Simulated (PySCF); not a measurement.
disilanyl anion (H5Si2), SMILES [SiH2-][SiH3], charge -1. Atoms are numbered in the order given.

```xyz
7

Si    -1.0924     0.0071     0.0000
Si     1.2724    -0.1345     0.0000
H     -1.7433    -0.6926     1.1796
H     -1.7433    -0.6926    -1.1796
H     -1.8131     1.3473     0.0000
H      1.3898     0.9107     1.1321
H      1.3898     0.9107    -1.1321
```
Charge -1, spin multiplicity 1.

Geometry optimised at PBE0-D3(BJ)/def2-SVPD.

Two levels are set side by side: PBE/pcSseg-2 (PySCF) and HF/pcSseg-2 (PySCF). GIAO shifts against TMS (²⁹Si), TMS (¹H) at the same level; non-relativistic, no solvent, atoms listed together averaged. Differences are taken from unrounded values.

```json
[
 {"quantity": "δ(²⁹Si) of Si1 (ppm)", "HF": "-80.8", "PBE": "-110.2", "PBE minus HF": "-29.4"},
 {"quantity": "δ(²⁹Si) of Si2 (ppm)", "HF": "-193.9", "PBE": "-226.7", "PBE minus HF": "-32.8"},
 {"quantity": "δ(¹H) of H6, H7 (ppm)", "HF": "1.44", "PBE": "1.72", "PBE minus HF": "0.27"}
]
```

Rough cost on one machine, each run with all the roots and properties that it gave: HF against PBE within a factor of 2.
